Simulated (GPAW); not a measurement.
**CrPSe3: which magnetic order is lowest**

A self-consistent run ends on one state, which hangs on the start. Several orders of CrPSe3 are started in GPAW and their energies compared.

Program: GPAW 26.7.0. Level of theory: PBE with U = 3.5 eV on Cr d; plane waves with GPAW's PAW setups, scalar-relativistic. Results are calculated unless marked as measured.

**Measured values to reproduce.**

For CrPSe3, monoclinic layered MPX3 type (polycrystalline, solid-state reaction at 700 C, 25 K), “Incommensurate antiferromagnetic order in weakly frustrated two-dimensional van der Waals insulator CrPSe3” (2022, arxiv:2210.15094) gives, by neutron powder diffraction, Rietveld: moment (ordered Cr moment in the SDW state) 3.2 μB [Spin-density-wave moment from two magnetic powder peaks; unclear whether amplitude or …].

**1. Set-up**

It takes space group C2/m (No. 12, monoclinic). The conventional cell has a = 6.355 Å, b = 10.988 Å, c = 7.012 Å, α = 90.00°, β = 107.50°, γ = 90.00°. Nearest to Cr lie 6 Se at 2.53 to 2.54 Å. P has 1 P at 2.25 Å and 3 Se at 2.34 to 2.36 Å nearest. Se has 1 P at 2.36 Å and 2 Cr at 2.54 Å nearest. Se has 1 P at 2.34 Å and 2 Cr at 2.53 to 2.54 Å nearest. Farther neighbours and most contacts between anions are not listed.

Structure file:

```
Cr P Se
1.0
     3.17742   -5.49419    0.00000
     3.17742    5.49419    0.00000
    -2.10883    0.00000    6.68719
Cr P Se
2 2 6
Direct
  0.33270 0.66730 0.00000
  0.66730 0.33270 0.00000
  0.05667 0.05667 0.16830
  0.94333 0.94333 0.83170
  0.71163 0.71163 0.22942
  0.28837 0.28837 0.77058
  0.44033 0.07620 0.22877
  0.07620 0.44033 0.22877
  0.55967 0.92380 0.77123
  0.92380 0.55967 0.77123
```

The cell comes from a database of computed structures and need not be the stable phase.

**2. Order 1, typed as ferro ++**

Parallel moments need no larger cell; this start tests for a ferromagnetic state only. A Hubbard term is added for the open shell, at a value in common use.

Input file order1.py:

```python
import json
import numpy as np
from ase import Atoms
from ase.parallel import paropen, parprint
from gpaw import GPAW

atoms = Atoms(['Cr', 'Cr', 'P', 'P', 'Se', 'Se', 'Se', 'Se', 'Se', 'Se'],
    cell=[[3.177419, -5.494194, 0.0],
         [3.177419, 5.494194, 0.0],
         [-2.10883, 0.0, 6.687189]],
    scaled_positions=[[0.332704, 0.667296, 0.0],
         [0.667296, 0.332704, 0.0],
         [0.056671, 0.056671, 0.1683],
         [0.943329, 0.943329, 0.8317],
         [0.711632, 0.711632, 0.229415],
         [0.288368, 0.288368, 0.770585],
         [0.440333, 0.076205, 0.228772],
         [0.076205, 0.440333, 0.228772],
         [0.559667, 0.923795, 0.771228],
         [0.923795, 0.559667, 0.771228]],
    pbc=True,
    magmoms=[3.0, 3.0, 0.0, 0.0, 0.0, 0.0, 0.0, 0.0, 0.0, 0.0])
atoms.calc = GPAW(mode={'name': 'pw', 'ecut': 550},
    xc='PBE',
    kpts={'size': (4, 4, 4), 'gamma': True},
    occupations={'name': 'fermi-dirac', 'width': 0.05},
    convergence={'density': 1e-05, 'energy': 1e-05},
    maxiter=200,
    setups={'Cr': ':d,3.5'},
    symmetry={'tolerance': 1e-4},
    txt='order1.txt')
e = atoms.get_potential_energy(force_consistent=True)
res = {'free_energy': e, 'energy_sigma0': atoms.get_potential_energy(), 'fermi_energy': atoms.calc.get_fermi_level()}
res['moments'] = atoms.get_magnetic_moments().tolist()
res['total'] = atoms.get_magnetic_moment()
parprint('site moments (muB):', np.round(res['moments'], 3))
parprint(f"total moment: {res['total']:.3f} muB")
parprint(f'free energy: {e:.6f} eV')
atoms.calc.write('order1.gpw')
with paropen('results.json', 'w') as f:
    json.dump(res, f)
```

Launch:

```console
$ OMP_NUM_THREADS=1 mpirun -n 4 gpaw python order1.py > order1.log
```

Log:

```text
site moments (muB): [ 3.278  3.278 -0.    -0.    -0.091 -0.091 -0.094 -0.094 -0.094 -0.094]
total moment: 6.205 muB
free energy: -50.522024 eV

--- order1.txt ---
Input parameters:
  mode=PW(ecut=550),
  convergence={'density': 1e-05, 'energy': 1e-05},
  kpts=MonkhorstPack(size=(4, 4, 4), gamma=True),
  maxiter=200,
  occupations=Occupations(name='fermi-dirac', width=0.05),
  setups={'Cr': ':d,3.5'},
  symmetry=Symmetry(tolerance=0.0001),
  xc=XC(name='PBE')

Diagonalizing LCAO Hamiltonian
Converting LCAO to pw mode

                 Se
                   P
         Se
               Se

            Se
                  Se
        P Se     Cr

               Cr

Atoms  # Å, Bohr magnetons
|   | symbol |        x |         y |        z |    initial magnetic moments |
|---|--------|----------|-----------|----------|-----------------------------|
| 0 |     Cr | 3.177419 |  1.838313 | 0.000000 | ( 0.0000,  0.0000,  3.0000) |
| 1 |     Cr | 3.177419 | -1.838313 | 0.000000 | ( 0.0000,  0.0000,  3.0000) |
| 2 |      P | 0.005219 | -0.000000 | 1.125454 | ( 0.0000,  0.0000,  0.0000) |
| 3 |      P | 4.240789 | -0.000000 | 5.561735 | ( 0.0000,  0.0000,  0.0000) |
| 4 |     Se | 4.038509 | -0.000000 | 1.534141 | ( 0.0000,  0.0000,  0.0000) |
| 5 |     Se | 0.207499 | -0.000000 | 5.153048 | ( 0.0000,  0.0000,  0.0000) |
| 6 |     Se | 1.158816 | -2.000590 | 1.529842 | ( 0.0000,  0.0000,  0.0000) |
| 7 |     Se | 1.158816 |  2.000590 | 1.529842 | ( 0.0000,  0.0000,  0.0000) |
| 8 |     Se | 3.087192 |  2.000590 | 5.157347 | ( 0.0000,  0.0000,  0.0000) |
| 9 |     Se | 3.087192 | -2.000590 | 5.157347 | ( 0.0000,  0.0000,  0.0000) |

Unit cell  # Å
| periodic |         x |         y |        z |  lengths |     angles |
|----------|-----------|-----------|----------|----------|------------|
|      yes |  3.177419 | -5.494194 | 0.000000 | 6.346823 |  98.659765 |
|      yes |  3.177419 |  5.494194 | 0.000000 | 6.346823 |  98.659765 |
|      yes | -2.108830 |  0.000000 | 6.687189 | 7.011823 | 119.916431 |

Number of symmetries: 4

BZ-sampling:
  Number of BZ points: 64
  Number of IBZ points: 24

  Monkhorst-Pack size: [4, 4, 4]
  Monkhorst-Pack shift: [0.125, 0.125, 0.125]

K-points  # in reciprocal-cell coordinates
|     |                                coordinates |     weight |
|-----|--------------------------------------------|------------|
|   0 | (  0.00000000,   0.00000000,   0.00000000) | 0.01562500 |
|   1 | (  0.00000000,   0.00000000,   0.25000000) | 0.03125000 |
|   2 | (  0.00000000,   0.00000000,   0.50000000) | 0.01562500 |
|   3 | (  0.25000000,  -0.25000000,   0.00000000) | 0.03125000 |
|   4 | (  0.25000000,  -0.25000000,   0.25000000) | 0.06250000 |
|   5 | (  0.25000000,  -0.25000000,   0.50000000) | 0.03125000 |
|   6 | (  0.25000000,   0.00000000,  -0.25000000) | 0.06250000 |
|   7 | (  0.25000000,   0.00000000,   0.00000000) | 0.06250000 |
|   8 | (  0.25000000,   0.00000000,   0.25000000) | 0.06250000 |
|   9 | (  0.25000000,   0.00000000,   0.50000000) | 0.06250000 |
| ... |                                            |            |
|  23 | (  0.50000000,   0.50000000,   0.50000000) | 0.01562500 |

Plane wave coefficients: 6860
Cutoff: 550.0 eV

Spin-components: 2 (collinear spins)
Bands:           43
Projectors:      52
Spin-degeneracy: 1
Datatype:        complex128

Parallelization:
  kpt:    4
  domain: 1
  band:   1

Density:
  Valence electrons: 58.0
  Components: 2
  Grid points: [35 35 40]
  Charge: 0.0  # |e|

Potential:
  Grid points: [35 35 40]

species:
  Cr:
    name:    Chromium
    Z:       24.0
    valence: 6
    core:    18
    charge:  0.0  # [|e|]
    Hubbard: {U: 3.5,  # eV
              l: 2,
              scale: True}
    compensation charges:
      type: gauss
      rc: 0.35  # [Å]
      lmax: 2
    cutoffs:
      filter: 2.14  # [Å]
      core: 3.04  # [Å]
    projectors
    | kind |    occ | energy [eV] | rcut [Å] |
    |------|--------|-------------|----------|
    |   4s |  1.000 |      -4.007 |    1.164 |
    |   4p |  0.000 |      -0.989 |    1.217 |
    |   3d |  5.000 |      -2.913 |    1.111 |
    |    s |        |      23.205 |    1.164 |
    |    p |        |      26.223 |    1.217 |
    |    d |        |      24.299 |    1.111 |

    Using partial waves for Cr as LCAO basis

  P:
    name:    Phosphorus
    Z:       15.0
    valence: 5
    core:    10
    charge:  0.0  # [|e|]
    compensation charges:
      type: gauss
      rc: 0.30  # [Å]
      lmax: 2
    cutoffs:
      filter: 1.69  # [Å]
      core: 1.81  # [Å]
    projectors
    | kind |    occ | energy [eV] | rcut [Å] |
    |------|--------|-------------|----------|
    |   3s |  2.000 |     -13.968 |    0.953 |
    |   3p |  3.000 |      -5.506 |    0.953 |
    |    s |        |      13.244 |    0.953 |
    |    p |        |      21.705 |    0.953 |
    |    d |        |       0.000 |    0.953 |

    Using partial waves for P as LCAO basis

  Se:
    name:    Selenium
    Z:       34.0
    valence: 6
    core:    28
    charge:  0.0  # [|e|]
    compensation charges:
      type: gauss
      rc: 0.27  # [Å]
      lmax: 2
    cutoffs:
      filter: 1.77  # [Å]
      core: 2.67  # [Å]
    projectors
    | kind |    occ | energy [eV] | rcut [Å] |
    |------|--------|-------------|----------|
    |   4s |  2.000 |     -17.277 |    0.847 |
    |   4p |  4.000 |      -6.512 |    1.005 |
    |    s |        |       9.935 |    0.847 |
    |    p |        |      20.699 |    1.005 |
    |    d |        |       0.000 |    0.847 |

    Using partial waves for Se as LCAO basis

Reference energy: -472391.775000  # eV

eigensolver:
  PPCG
  Converge bands: occupied
  niter=2

density mixing:
  MSR1-Mixer
  Pratt-step length: 0.05
  Maximum mixing coefficient: 0.75
  Old densities: 10
  SVD Regularization: 0.005
  Good broyden scale: 1.0
  Trust region scale: 1.0
  Backstep threshold: 4.0
  History deletion threshold: 6.0
  Fourier metric: weight=20.0, sigma=0.015

occupation numbers:
  Fermi-Dirac:
    width: 0.0500  # eV

poisson solver:
  ecut: 4400.0  # eV

xc functional:
  name: PBE with 2 nearest neighbor stencil

convergence criteria:
- Maximum integral of absolute [dens]ity change: 1e-05 electrons / valence electron
- Maximum [total energy] change in last 3 cyles: 1e-05 eV / valence electron
- Maximum integral of absolute [eigenst]ate change: 4e-08 eV^2 / valence electron
maximum number of iterations: 200

SCF iterations
|iter     |      energy | eigst |  dens |  magmom |
|---------|-------------|-------|-------|---------|
|iter:   1|       0s |  -52.060090 | +0.08 |       |  +5.9654|
|iter:   2|       8s |  -49.734997 | -1.33 | -0.70 |  +6.0038|
|iter:   3|      16s |  -49.213476 | -1.58 | -0.77 |  +6.3047|
|iter:   4|      25s |  -50.149346 | -1.62 | -1.03 |  +6.5072|
|iter:   5|      33s |  -50.469692 | -1.87 | -1.38 |  +6.5031|
|iter:   6|      41s |  -50.491119 | -2.48 | -1.73 |  +6.4507|
|iter:   7|      49s |  -50.503199 | -3.23 | -2.14 |  +6.3348|
|iter:   8|      58s |  -50.504365 | -4.22 | -2.55 |  +6.2950|
|iter:   9|      66s |  -50.505103 | -4.47 | -2.73 |  +6.2556|
|iter:  10|      74s |  -50.505383 | -4.60 | -2.93 |  +6.2230|
|iter:  11|      82s |  -50.505415c| -5.10 | -3.32 |  +6.2059|
|iter:  12|      91s |  -50.505419c| -6.25 | -3.81 |  +6.2079|
|iter:  13|      99s |  -50.505419c| -6.80 | -4.12 |  +6.2074|
|iter:  14|     107s |  -50.505415c| -6.86 | -4.37 |  +6.2052|
|iter:  15|     115s |  -50.505413c| -7.39 | -4.55 |  +6.2049|
|iter:  16|     124s |  -50.505410c| -7.54c| -4.65 |  +6.2053|
|iter:  17|     128s |  -50.505409c| -7.64c| -4.73 |  +6.2053|
|iter:  18|     132s |  -50.505408c| -7.82c| -4.95 |  +6.2054|
|iter:  19|     136s |  -50.505408c| -7.73c| -5.04c|  +6.2052|

Converged in 19 steps
Energy contributions relative to reference atoms: (reference = -472391.775000)

Energy contributions:
  Kinetic:          69.894585
  Coulomb:         -71.440989
  Zero:             -0.011743
  External:          0.000000
  Xc:              -48.930643
  Entropy:          -0.033233
  Spinorbit:         0.000000
  ----------------------------
  Free energy:     -50.522024
  Extrapolated:    -50.505408

dipole moment: (10.117391, 0.000000, -32.081995)  # |e|*Ang

Total magnetic moment: (0.000000, 0.000000, 6.205152)

Local magnetic moments
|        x |        y |         z |
|----------|----------|-----------|
| 0.000000 | 0.000000 |  3.277680 |  # Cr   0
| 0.000000 | 0.000000 |  3.277680 |  # Cr   1
| 0.000000 | 0.000000 | -0.000072 |  # P    2
| 0.000000 | 0.000000 | -0.000072 |  # P    3
| 0.000000 | 0.000000 | -0.091134 |  # Se   4
| 0.000000 | 0.000000 | -0.091134 |  # Se   5
| 0.000000 | 0.000000 | -0.094115 |  # Se   6
| 0.000000 | 0.000000 | -0.094115 |  # Se   7
| 0.000000 | 0.000000 | -0.094115 |  # Se   8
| 0.000000 | 0.000000 | -0.094115 |  # Se   9

Fermi level: 5.823
Eigenvalues  # (at kpt = [0.000, 0.000, 0.000])
| band index |      eig [eV] | occ [0-1] |      eig [eV] | occ [0-1] |
|------------|---------------|-----------|---------------|-----------|
|          0 |       -10.020 |     1.000 |       -10.070 |     1.000 |
|        ... |               |           |               |           |
|         20 |         2.182 |     1.000 |         3.336 |     1.000 |
|         21 |         2.346 |     1.000 |         3.350 |     1.000 |
|         22 |         2.360 |     1.000 |         4.080 |     1.000 |
|         23 |         2.605 |     1.000 |         4.164 |     1.000 |
|         24 |         2.628 |     1.000 |         4.185 |     1.000 |
|         25 |         2.955 |     1.000 |         5.987 |     0.037 |
|         26 |         3.204 |     1.000 |         6.106 |     0.004 |
|         27 |         3.271 |     1.000 |         7.239 |     0.000 |
|         28 |         4.198 |     1.000 |         7.338 |     0.000 |
|         29 |         4.293 |     1.000 |         7.779 |     0.000 |
|         30 |         4.314 |     1.000 |         7.811 |     0.000 |
|         31 |         6.044 |     0.012 |         8.330 |     0.000 |
|         32 |         6.126 |     0.002 |         8.571 |     0.000 |
|         33 |         6.159 |     0.001 |         8.751 |     0.000 |
|         34 |         6.310 |     0.000 |         9.051 |     0.000 |
|         35 |         6.744 |     0.000 |         9.158 |     0.000 |
|        ... |               |           |               |           |
|         42 |        10.460 |     0.000 |        10.953 |     0.000 |

No gap
No difference between direct/indirect transitions
```

It took 2.5 min on 4 MPI ranks of Arm Neoverse V1, shared host; peak memory 1.4 GiB.

Spin moment in the augmentation sphere by atom:

```tsv
atom	spin moment in the augmentation sphere (μB)
Cr1	3.28
Cr2	3.28
P3	0.00
P4	0.00
Se5	-0.09
Se6	-0.09
Se7	-0.09
Se8	-0.09
Se9	-0.09
Se10	-0.09
```

This step gave:

```
magnetization : 6.205 μB
final state   : ferromagnetic
```

After 19 cycles the largest moment stands at 3.28 μB.

(Part 1 of 2 ends here.)

[Logs and program files are shortened in this print: banners, set-up blocks, solver, clock and traceback lines can be left out without a mark of their own.]

[Logs are printed without paths, hosts, clocks, repeated set-up lines and the standing remarks that a program may print on its own settings, such as how far it seeks lower states.]

[Hosts, paths, dates, database ids (printed as entryN), source tags and the programs' standing remarks are cut or masked in the printed files.]

[Where a cell is said to come from a database of computed structures, the database is the Materials Project.]
